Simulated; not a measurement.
Spin states of [Al(Me)2Cl]+, started from a rough parent molecule geometry. Each multiplicity (2, 4) was relaxed separately from this start (or a copy with other small noise):

```xyz
10

Al    -0.3636     0.4278    -0.3722
C      1.4719    -0.0235    -0.9873
H      1.7638    -1.0462    -0.6709
H      2.2061     0.6433    -0.5138
H      1.6054     0.1126    -2.0807
C     -1.1407    -0.3255     1.3010
H     -1.7347    -1.2521     1.0952
H     -1.8933     0.3449     1.7600
H     -0.4261    -0.5510     2.0204
Cl    -1.4887     1.6698    -1.5518
```

Charge 1. Energies are electronic, without zero-point terms. Only these multiplicities were tried. The multiplicity alone is fixed; the spatial state is the one that the search reached.

**Question.** Which multiplicity is lowest with PBE0/def2-TZVP (unrestricted), and by how much?

**Answer.** Doublet < quartet. The doublet lies lowest; the quartet follows 78.8 kcal/mol above it.

| state | ΔE (kcal/mol) | <S²> | point group | bonding | Hessian |
|---|---|---|---|---|---|
| doublet | 0.0 | 0.76 | Cs | same bonds, planar with angles of 106°, 115° and 139° | minimum |
| quartet | 78.8 | 3.76 | Cs | same bonds, pyramidal, angles summing to 278° | minimum |

- doublet: distances Al1–C2 1.962 Å, Al1–C6 2.135 Å, Al1–Cl10 2.035 Å; angles at Al1 106, 115, 139°.
- quartet: distances Al1–C2 2.331 Å, Al1–C6 2.331 Å, Al1–Cl10 2.097 Å; angles at Al1 91, 92, 95°.
